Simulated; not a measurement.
A relaxation of cell and atoms of RuO2 (P4_2/mnm, 6 atoms in the cell) with the program.

Computed with PBE (plane waves, PAW).

```
RuO2
1.0
    4.43274     0.00000     0.00000
    0.00000     4.43274     0.00000
    0.00000     0.00000     3.07680
Ru O
2 4
Direct
  0.50000   0.50000   0.50000
  0.00000   0.00000   0.00000
  0.80544   0.19456   0.50000
  0.19456   0.80544   0.50000
  0.30544   0.30544   0.00000
  0.69456   0.69456   0.00000
```

Reference input (self-consistent single point, DFT, PBE, plane waves, default PAW files): basis.ecutwfc = 30.9 Ry; kpoints.mp_grid.grid = 6 6 9; hamiltonian.xc = pbe; hamiltonian.pseudopotentials = {kind: paw} (the program's default PAW files); scf.occupations.method = gaussian; scf.occupations.width = 0.0073 Ry. This run's input differs from it in these lines:

```diff
@@ -22,2 +22,4 @@
   occupations: { method: gaussian, width: 0.0073 Ry }
+relax:
+  cell: {}
 output:
```

The program printed (abridged):

```
   [... SCF lines of the steps left out ...]
relax step   1: F+E_penalty+E_count = -14023.23753700 eV  Δ(F+E_penalty+E_count) = +0.000e0 eV  max|allowed force component| = 2.163e-2 eV/Å  Δτ_max = 0.0000 Å  P = +15.703 GPa  Ω = 60.457 Å³  (6 SCF iters, dr2 threshold 1.00e-7 eV, accepted)
relax step   2: F+E_penalty+E_count = -14023.36978229 eV  Δ(F+E_penalty+E_count) = -1.322e-1 eV  max|allowed force component| = 3.018e-2 eV/Å  Δτ_max = 0.0003 Å  P = +2.308 GPa  Ω = 63.130 Å³  energy of the carried Pulay correction = -1.336e-2 eV  [...]
   [... lines left out ...]
relax step   7: F+E_penalty+E_count = -14023.39207365 eV  Δ(F+E_penalty+E_count) = +4.050e-4 eV  max|allowed force component| = 1.521e-4 eV/Å  Δτ_max = 0.0003 Å  P = +0.022 GPa  Ω = 63.810 Å³  energy of the carried Pulay correction = -6.549e-4 eV  [...]
relax step   8: F+E_penalty+E_count = -14023.39276058 eV  Δ(F+E_penalty+E_count) = -6.869e-4 eV  max|allowed force component| = 8.243e-5 eV/Å  Δτ_max = 0.0000 Å  P = +0.027 GPa  Ω = 63.810 Å³  stress off target by 3.65e-2 GPa  SCF on the basis [...]
basis re-selected at this cell: Δ(F+E_penalty+E_count) = -6.869e-4 eV, ΔP = +0.006 GPa vs the last step
the relaxation is at rest under the 16 symmetry operations that the run kept from its start: a minimum is not shown …
Free energy (F): -14023.392761 eV
Internal energy: -14023.371136 eV  (E = F + TS)
E sigma→0 (E₀):  -14023.381948 eV
Entropy (-TS):   -0.021625 eV (-3.604 meV/atom)
Fermi energy:    12.652342 eV
--- Forces (eV/Å), atoms counted from 1 ---
  atom   1  Ru    -0.00000000    -0.00000000    -0.00000000
   [... lines left out ...]
  cell:  # Å, volume = 63.8101 Å³
   [... lines left out ...]
    - { symbol: Ru, position: [-8.14646333225214e-35, 4.076489914168425e-21, 0.0] }
    - { symbol: O, position: [0.8057543737036471, 0.19424562629635295, 0.5] }
    - { symbol: O, position: [0.19424562629635295, 0.8057543737036471, 0.5] }
    - { symbol: O, position: [0.30575437370364705, 0.30575437370364705, 0.0] }
    - { symbol: O, position: [0.6942456262963529, 0.6942456262963529, 0.0] }
```

The run converged. 

Summary of the result:
* **Free energy E − TS (on the zero of these files)**: -14023.3928 eV
* **Fermi level (on the code's own zero)**: 12.65 eV
* **Pressure**: 0.03 GPa
* **Final cell**: a = b = 4.522 Å, c = 3.120 Å, α = β = γ = 90.00°
* **Final volume per atom**: 10.64 Å³
* **Relaxation steps**: 8

The starting cell comes from a database of computed structures (which also holds hypothetical and non-ambient phases and stackings), without a prior relaxation at this level. Its lattice was rescaled by a random factor within 2.5 % of one. Spin polarisation is off. The relaxation keeps the symmetry of its start, so its end need not be a minimum. The program's pressure includes its estimate of the finite-basis (Pulay) stress. Without the estimate this run gives -0.75 GPa.

Cost on one core of a shared machine: roughly 40 s.

Keys are those of the program.
